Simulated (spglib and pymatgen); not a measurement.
**Na₆ZnS₄: one structure**

Consider the following.

```
CELL_PARAMETERS angstrom
      8.87345     0.00000     0.00000
     -4.43672     7.68463     0.00000
      0.00000     0.00000     6.86111
ATOMIC_POSITIONS crystal
  Na 0.85224 0.70449 0.03842
  Na 0.14776 0.85224 0.53842
  Na 0.29551 0.14776 0.03842
  Na 0.14776 0.29551 0.53842
  Na 0.85224 0.14776 0.03842
  Na 0.70449 0.85224 0.53842
  Na 0.46951 0.93903 0.86570
  Na 0.53049 0.46951 0.36570
  Na 0.06097 0.53049 0.86570
  Na 0.53049 0.06097 0.36570
  Na 0.46951 0.53049 0.86570
  Na 0.93903 0.46951 0.36570
  Zn 0.33333 0.66667 0.24852
  Zn 0.66667 0.33333 0.74852
  S  0.18763 0.37527 0.14166
  S  0.81237 0.18763 0.64166
  S  0.62473 0.81237 0.14166
  S  0.81237 0.62473 0.64166
  S  0.18763 0.81237 0.14166
  S  0.37527 0.18763 0.64166
  S  0.66667 0.33333 0.09369
  S  0.33333 0.66667 0.59369
```

Task: What is the symmetry of this crystal? Give space group, standard cell and sites.

Result: Hexagonal, point group 6mm, Pearson symbol hP22; the primitive cell holds 22 atoms. Sites, in one of the equivalent choices of origin:

Space group P6₃mc (No. 186); a = 8.873 Å, b = 8.873 Å, c = 6.861 Å, α = 90.00°, β = 90.00°, γ = 120.00°

| atom | site | symmetry | x | y | z |
|---|---|---|---|---|---|
| Na | 6c | .m. | 0.2955 | 0.1478 | 0.0384 |
| Na | 6c | .m. | 0.5305 | 0.0610 | 0.3657 |
| Zn | 2b | 3m. | 0.3333 | 0.6667 | 0.2485 |
| S | 6c | .m. | 0.1876 | 0.3753 | 0.1417 |
| S | 2b | 3m. | 0.6667 | 0.3333 | 0.0937 |

Structure: Materials Project mp-8389, relaxed with DFT. By spglib and pymatgen, symprec 0.01 Å.
